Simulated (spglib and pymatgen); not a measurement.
EuTl(WO₄)₂: a form to analyse

An unreduced description of a crystal follows.

```xyz
24
Lattice="-4.8551 0.0000 5.7928 0.6331 -5.4379 5.7928 0.6331 5.4379 5.7928" Properties=species:S:1:pos:R:3 pbc="T T T"
Eu    -3.0249     3.7014     9.3838
Eu    -0.5973    -2.2694     6.4874
O      0.2316    -0.4387     5.2084
O     -1.9234    -0.1618     3.2441
O     -3.0222    -0.9756    12.9704
O      0.0331    -3.0303     8.6936
O     -3.0276    -0.9756     5.7972
O     -3.8538     1.8707    10.6628
O     -4.1485    -0.0240     8.2663
O      0.5264     1.4560     7.6049
O     -1.6988     1.5938    12.6271
O     -0.5946     2.4076    10.0740
O     -1.9012    -0.0240    10.5013
O      0.7288    -0.1618     9.7307
O     -1.7210     1.4560     5.3699
O     -3.7179    -3.8441    11.9333
O     -1.4263    -0.4387     7.7664
O     -2.1959     1.8707     8.1048
Tl    -0.5973     3.9414     6.4874
Tl    -3.0249    -2.5093     9.3838
W     -0.7726     0.7631     9.2312
W     -2.8496     0.6689     6.6400
W     -3.2002     0.6689    12.1276
W     -0.4220     0.7631     3.7436
```

### Question
Determine the space group and list the independent atoms.

### Answer
Monoclinic, point group 2/m, Pearson symbol mS48; the primitive cell holds 24 atoms. Sites, in one of the equivalent choices of origin:

Space group C2/c (No. 15); a = 10.9764 Å, b = 10.8758 Å, c = 7.5584 Å, α = γ = 90.00°, β = 129.97°

```json
[
 {"atom": "Eu", "site": "4e", "symmetry": "2", "x": "0.0000", "y": "0.2255", "z": "0.2500"},
 {"atom": "Tl", "site": "4e", "symmetry": "2", "x": "0.0000", "y": "0.2034", "z": "0.7500"},
 {"atom": "W", "site": "8f", "symmetry": "1", "x": "0.1935", "y": "0.4957", "z": "0.2237"},
 {"atom": "O", "site": "8f", "symmetry": "1", "x": "0.3123", "y": "0.0680", "z": "0.0571"},
 {"atom": "O", "site": "8f", "symmetry": "1", "x": "0.2741", "y": "0.3445", "z": "0.3691"},
 {"atom": "O", "site": "8f", "symmetry": "1", "x": "0.0221", "y": "0.3938", "z": "0.4708"},
 {"atom": "O", "site": "8f", "symmetry": "1", "x": "0.1315", "y": "0.0807", "z": "0.1901"}
]
```

The structure is the DFT-relaxed one (GGA, GGA+U or r2SCAN) of Materials Project entry mp-1212775. Worked out with spglib and pymatgen to 0.01 Å.
